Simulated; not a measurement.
# Linear chains of the group 13 and 14 elements: bond, moment and channels

How do the bond length, the moment and the number of conduction channels of a one-atom-wide wire change from element to element?

How it was computed: unnamed code, plane waves with PAW datasets at the program's default cutoffs, Fermi-Dirac smearing of 0.05 eV, chains in boxes 7.5 Å wide or more, moments seeded when the perfect chain is relaxed. One atom a cell, PBE, no spin-orbit coupling, absolute moments; the period is relaxed, then the open channels are counted and averaged over the Fermi window at 300 K. Bulk distances, where given, are those of ASE's table of elemental crystals.

The runs side by side:

| element | bond (Å) | bulk neighbour distance (Å) | change (%) | moment (μB) | channels, majority/minority | G (G₀) |
| --- | --- | --- | --- | --- | --- | --- |
| B | 1.55 | - | - | 0.00 | 2/2 | 2.00 |
| Al | 2.42 | 2.86 | −15.7 | 0.00 | 2/2 | 2.00 |
| Ga | 2.29 | - | - | 0.00 | 2/2 | 2.00 |
| In | 2.89 | - | - | 0.00 | 3/3 | 3.00 |
| Tl | 3.03 | 3.41 | −11.3 | 0.00 | 3/3 | 2.99 |
| C | 1.28 | - | - | 0.00 | 2/2 | 2.00 |
| Si | 2.22 | 2.35 | −5.4 | 0.00 | 3/3 | 3.00 |
| Ge | 2.36 | 2.45 | −3.9 | 0.00 | 3/3 | 3.00 |
| Sn | 2.79 | - | - | 0.00 | 3/3 | 3.00 |
| Pb | 2.92 | 3.50 | −16.6 | 0.00 | 3/3 | 3.00 |

What this shows: The bond runs from 1.28 Å (C) to 3.03 Å (Tl). Against the bulk distance it changes by −17 % (Pb) to −4 % (Ge); 5 of 5 chains are shorter than the bulk distance; fewer neighbours usually mean shorter bonds, closed-shell atoms and large moments apart. No chain keeps a moment. The conductance runs from 2.00 G₀ (Al) to 3.00 G₀ (Sn); each open channel of one spin gives half a G₀, so for B (2 + 2) / 2 = 2.0, and values off such steps come from band edges within the thermal window.

What the numbers leave out: A straight, evenly spaced chain with parallel moments is imposed by the cell; zigzag, dimerised or antiparallel forms, or another spin state at another bond length, may lie lower. Small moments move with the mesh; bulk distances are measured ones. Spin-orbit coupling matters for the heavy elements. Runs on some systems are kept out of this data set and are not in the table, so it may lack members of the series.

Wall times in the study that this comes from, which may hold more runs than are used here (1 atom, cutoff 420 eV), on shared hosts:

| run | level | formula | k-mesh | hardware | runs | wall time |
| --- | --- | --- | --- | --- | --- | --- |
| cell relaxation | PBE, spin-polarised | various | 1×1×36 to 1×1×57 | 4 threads of Arm Neoverse V1 | 5 | 2.8 to 7.8 s each |
| SCF, transmission, bands and DOS | PBE | various | 1×1×34 to 1×1×63 | 4 threads of Arm Neoverse V1 | 5 | 4 to 8.4 s each |
| cell relaxation | PBE, spin-polarised | Al; In; Sn | 1×1×31 to 1×1×36 | 4 threads of Arm Neoverse V2 | 3 | 4 to 17 s each |
| SCF, transmission, bands and DOS | PBE | Al; In; Sn | 1×1×28 to 1×1×34 | 4 threads of Arm Neoverse V2 | 3 | 4.9 to 13 s each |
| cell relaxation | PBE, spin-polarised | Tl | 1×1×30 | 4 threads of AMD EPYC 7R43 (Zen 3) | 1 | 7.8 s |
| SCF, transmission, bands and DOS | PBE | Tl | 1×1×27 | 4 threads of AMD EPYC 7R43 (Zen 3) | 1 | 8.9 s |
| cell relaxation | PBE, spin-polarised | Pb | 1×1×30 | 4 threads of Intel Xeon 6975P-C (Granite Rapids) | 1 | 5.9 s |
| SCF, transmission, bands and DOS | PBE | Pb | 1×1×28 | 4 threads of Intel Xeon 6975P-C (Granite Rapids) | 1 | 7.1 s |
